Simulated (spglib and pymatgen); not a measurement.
# CaZrGeO$_{5}$: one structure

This cell was written in a non-standard basis with a shifted origin.

```
CaZrGeO5
1.0
    5.82109    -7.97355     6.97297
    7.39284    -5.55891     0.00000
   -3.29280     3.14428     6.97297
Ca Ge O Zr
2 2 10 2
Direct
  0.24471   0.34934   0.00626
  0.65009   0.62876   0.04452
  0.68971   0.93044   0.03360
  0.20509   0.04766   0.01718
  0.38717   0.82856   0.68131
  0.86649   0.46301   0.67215
  0.50763   0.14954   0.36947
  0.67537   0.35922   0.04771
  0.02831   0.51509   0.37863
  0.03369   0.58780   0.81713
  0.31913   0.53814   0.28078
  0.21943   0.61888   0.00307
  0.57567   0.43996   0.77000
  0.86111   0.39030   0.23365
  0.44740   0.48905   0.02539
  0.94740   0.98905   0.02539
```

Task: Reduce this cell to its standard setting and name the space group.

Result: Triclinic, point group -1, Pearson symbol aP16; the primitive cell holds 16 atoms. Sites, in one of the equivalent choices of origin:

Space group P-1 (No. 2); a = 5.6718 Å, b = 5.8192 Å, c = 7.5447 Å, α = 104.13°, β = 102.02°, γ = 107.20°

| atom | site | symmetry | x | y | z |
|---|---|---|---|---|---|
| Ca | 2i | 1 | 0.8424 | 0.1767 | 0.2218 |
| Zr | 1h | -1 | 0.5000 | 0.5000 | 0.5000 |
| Zr | 1e | -1 | 0.5000 | 0.5000 | 0.0000 |
| Ge | 2i | 1 | 0.1837 | 0.8245 | 0.2505 |
| O | 2i | 1 | 0.5981 | 0.4242 | 0.2503 |
| O | 2i | 1 | 0.1070 | 0.2463 | 0.9342 |
| O | 2i | 1 | 0.2207 | 0.1234 | 0.4043 |
| O | 2i | 1 | 0.1850 | 0.6067 | 0.3780 |
| O | 2i | 1 | 0.4208 | 0.8346 | 0.1271 |

Structure: Materials Project mp-644295, relaxed with DFT. (spglib and pymatgen; tolerance 0.01 Å.)
